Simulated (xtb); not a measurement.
Te(Cl)(SeH) (ClHSeTe), SMILES Cl[Te][SeH]. All values are semi-empirical tight-binding results from xtb (GFN2-xTB unless named), good for trends rather than for accurate numbers. Coordinates come from a GFN2-xTB optimisation. Other conformers were not sampled.

Optimised geometry:

Bonds (Å): Te1–Cl2 2.347, Te1–Se3 2.466, Se3–H4 1.454. Bond angles (°): Cl2–Te1–Se3 99.6, Te1–Se3–H4 100.1.

Estimate the properties. (Estimate from the structure and the level; the computed values follow.)


```
Quantity                                          Result
----------------------------------------  --------------
orbital gap                                      3.22 eV
zero-point energy                           5.1 kcal/mol
G − E(el) at 298.15 K (modified RRHO)     -14.8 kcal/mol
static polarisability (D4 model)              81.9 bohr³
solvation energy, GFN2-xTB/ALPB(water)     -2.3 kcal/mol
solvation energy, GFN2-xTB/ALPB(toluene)   -4.3 kcal/mol
```

Computed atomic charges and the Wiberg bond orders between heavy atoms:
charges (e) Te1 0.15, Cl2 -0.13, Se3 -0.17, H4 0.14. Bond orders Te1–Cl2 1.21, Te1–Se3 1.28.
